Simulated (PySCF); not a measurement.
Gas-phase reaction: 4 BH2 + 5 O2 = 2 HBO2 + 2 B(OH)3

Energies from PySCF, thermal terms from the rigid-rotor harmonic-oscillator model, ideal gas at 1 bar. S°(298 K) at PBE0/def2-TZVP differs from the NASA 1993 table for BH2 (+14 J/mol/K); whether the harmonic model or the table's entry is off was not settled. † marks an energy on the PBE0/def2-TZVP geometry and frequencies; other levels use their own. MP2 freezes the core. 6-31G* has spherical d functions here. Open shells (unrestricted): BH2 (multiplicity 2), O2 (multiplicity 3); the rest are closed-shell singlets. B3LYP is the form with VWN-RPA correlation. MP2 isn't extrapolated to the basis-set limit; its ΔH°(298 K) is -4355.8 kJ in def2-SVP and -4460.9 kJ in def2-TZVPP. The harmonic model lacks anharmonicity and excited electronic states, which grow with temperature; levels with a mode under 35 cm⁻¹ are left out. Internal rotation in B(OH)3 is treated as a harmonic vibration of one conformer, which makes the entropy rough.

ΔH° and ΔS° at 298 K: B3LYP/6-31G* -4000 kJ, -775 J/K; BLYP/def2-TZVP† -4037 kJ, -775 J/K; HF/def2-TZVP† -3724 kJ, -775 J/K; MP2/def2-SVP† -4356 kJ, -775 J/K.

Q: With the heat capacities included, give log10 K (1 bar) at 500, 600, 800, 1200, 2500 K from B3LYP/6-31G*, BLYP/def2-TZVP†, HF/def2-TZVP†, MP2/def2-SVP†.

A: 
```json
[
 {"T (K)": "500", "B3LYP/6-31G*": "377.2", "BLYP/def2-TZVP†": "381.1", "HF/def2-TZVP†": "348.4", "MP2/def2-SVP†": "414.4"},
 {"T (K)": "600", "B3LYP/6-31G*": "307.5", "BLYP/def2-TZVP†": "310.7", "HF/def2-TZVP†": "283.5", "MP2/def2-SVP†": "338.5"},
 {"T (K)": "800", "B3LYP/6-31G*": "220.4", "BLYP/def2-TZVP†": "222.8", "HF/def2-TZVP†": "202.4", "MP2/def2-SVP†": "243.7"},
 {"T (K)": "1200", "B3LYP/6-31G*": "133.5", "BLYP/def2-TZVP†": "135.1", "HF/def2-TZVP†": "121.5", "MP2/def2-SVP†": "149.0"},
 {"T (K)": "2500", "B3LYP/6-31G*": "43.7", "BLYP/def2-TZVP†": "44.5", "HF/def2-TZVP†": "37.9", "MP2/def2-SVP†": "51.1"}
]
```
